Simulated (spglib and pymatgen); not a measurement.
## TiAg in P4/nmm

Space group P4/nmm, origin choice 1 (No. 129); a = 2.9038 Å, b = 2.9038 Å, c = 8.1327 Å, α = 90.00°, β = 90.00°, γ = 90.00°

| atom | site | symmetry | x | y | z |
|---|---|---|---|---|---|
| Ti | 2c | 4mm | 0.5000 | 0.0000 | 0.1165 |
| Ag | 2c | 4mm | 0.0000 | 0.5000 | 0.3732 |

The cell is strained by -2 % along [010]; perpendicular directions and fractional coordinates are kept.

Question: Which space group has the crystal after this change?

Answer: Orthorhombic, point group mmm (order 8, from 16), Pearson symbol oP4. Geometry alone; nothing is said of energy. Sites in one of the equivalent settings:

Space group Pmmn, origin choice 1 (No. 59); a = 2.8457 Å, b = 2.9038 Å, c = 8.1327 Å, α = β = γ = 90.00°

| atom | site | symmetry | x | y | z |
|---|---|---|---|---|---|
| Ti | 2b | mm2 | 0.5000 | 0.0000 | 0.1165 |
| Ag | 2b | mm2 | 0.0000 | 0.5000 | 0.3732 |

Structure: Materials Project mp-1017985, relaxed with DFT. Analysis: spglib and pymatgen, 0.01 Å.
